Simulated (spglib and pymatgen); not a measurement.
**Zr6Ga2Co in P-62m**

Space group P-62m (No. 189); a = b = 7.8266 Å, c = 3.3560 Å, α = β = 90.00°, γ = 120.00°

```
atom  site  symmetry       x       y       z
----  ----  --------  ------  ------  ------
Zr      3f       m2m  0.0000  0.2483  0.0000
Zr      3g       m2m  0.4051  0.4051  0.5000
Ga      2c      -6..  0.3333  0.6667  0.0000
Co      1b      -62m  0.0000  0.0000  0.5000
```

Task: Decompose the zone-centre vibrations into irreducible representations and say which are IR or Raman active.

Result: Point group -6m2, 9 atoms in the primitive cell, 27 modes. Γ = 2A1' + 2A2' + 7E' + A1'' + 4A2'' + 2E''. Acoustic: E' + A2''. IR active: 6E' + 3A2''. Raman active: 2A1' + 6E' + 2E''. Silent: 2A2' + A1''. (Labels as in phonopy's character tables, standard setting.)

The structure is the DFT-relaxed one (GGA, GGA+U or r2SCAN) of Materials Project entry mp-22167. Analysis: spglib and pymatgen, 0.01 Å.
